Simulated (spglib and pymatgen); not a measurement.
Simulated powder pattern, Fe Kα, λ = 1.93735 Å (kinematic, ideal powder, no thermal factors, no anomalous dispersion; the 14 strongest lines at most, above 1 %, up to 2θ = 90°):

| 2θ (°) | I/Imax (%) |
|---|---|
| 28.26 | 19 |
| 29.19 | 59 |
| 33.15 | 30 |
| 35.92 | 64 |
| 36.35 | 100 |
| 36.53 | 23 |
| 37.84 | 31 |
| 38.28 | 23 |
| 40.36 | 36 |
| 40.88 | 47 |
| 49.68 | 34 |
| 52.16 | 13 |
| 55.13 | 18 |
| 64.84 | 17 |

To which candidate does the pattern belong?
A) Cs2VHO4, Cmc2₁ (No. 36), a = 5.4959 Å, b = 12.8072 Å, c = 9.0475 Å, α = β = γ = 90.00°
B) Cs2NaVO4, P2₁/m (No. 11), a = 6.1914 Å, b = 6.2830 Å, c = 8.4356 Å, α = γ = 90.00°, β = 93.12°
C) NaV(OF)2, P2₁ (No. 4), a = 6.5629 Å, b = 3.5755 Å, c = 7.3216 Å, α = γ = 90.00°, β = 110.05°
D) CsNaTiO3, Cmcm (No. 63), a = 6.0752 Å, b = 11.3944 Å, c = 5.6711 Å, α = β = γ = 90.00°

B, Cs2NaVO4, P2₁/m (No. 11), a = 6.1914 Å, b = 6.2830 Å, c = 8.4356 Å, α = γ = 90.00°, β = 93.12°

Other candidates: CsNaTiO3, DFT-relaxed, Materials Project mp-560791; NaV(OF)2, DFT-relaxed, Materials Project mp-18953; Cs2VHO4, DFT-relaxed, Materials Project mp-1096946.

The structure is the DFT-relaxed one (GGA, GGA+U or r2SCAN) of Materials Project entry mp-19447. (spglib and pymatgen; tolerance 0.01 Å.)
